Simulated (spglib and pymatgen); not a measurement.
Space group P6₃/mcm (No. 193); a = b = 8.646 Å, c = 5.879 Å, α = β = 90.00°, γ = 120.00°

```csv
atom,site,symmetry,x,y,z
Zr,4d,3.2,0.3333,0.6667,0.0000
Zr,6g,m2m,0.2617,0.2617,0.7500
Cu,2b,-3.m,0.0000,0.0000,0.0000
Sn,6g,m2m,0.3864,0.3864,0.2500
```

Q: List all atoms of the conventional cell.

A: 18 atoms, in fractional coordinates:

```json
[
 {"atom": "Zr", "x": "0.3333", "y": "0.6667", "z": "0.0000"},
 {"atom": "Zr", "x": "0.3333", "y": "0.6667", "z": "0.5000"},
 {"atom": "Zr", "x": "0.6667", "y": "0.3333", "z": "0.0000"},
 {"atom": "Zr", "x": "0.6667", "y": "0.3333", "z": "0.5000"},
 {"atom": "Zr", "x": "0.0000", "y": "0.2617", "z": "0.2500"},
 {"atom": "Zr", "x": "0.0000", "y": "0.7383", "z": "0.7500"},
 {"atom": "Zr", "x": "0.2617", "y": "0.0000", "z": "0.2500"},
 {"atom": "Zr", "x": "0.2617", "y": "0.2617", "z": "0.7500"},
 {"atom": "Zr", "x": "0.7383", "y": "0.0000", "z": "0.7500"},
 {"atom": "Zr", "x": "0.7383", "y": "0.7383", "z": "0.2500"},
 {"atom": "Cu", "x": "0.0000", "y": "0.0000", "z": "0.0000"},
 {"atom": "Cu", "x": "0.0000", "y": "0.0000", "z": "0.5000"},
 {"atom": "Sn", "x": "0.0000", "y": "0.3864", "z": "0.7500"},
 {"atom": "Sn", "x": "0.0000", "y": "0.6136", "z": "0.2500"},
 {"atom": "Sn", "x": "0.3864", "y": "0.0000", "z": "0.7500"},
 {"atom": "Sn", "x": "0.3864", "y": "0.3864", "z": "0.2500"},
 {"atom": "Sn", "x": "0.6136", "y": "0.0000", "z": "0.2500"},
 {"atom": "Sn", "x": "0.6136", "y": "0.6136", "z": "0.7500"}
]
```

Coordinates from mp-1106301 of the Materials Project (computed, not measured). By spglib and pymatgen, symprec 0.01 Å.
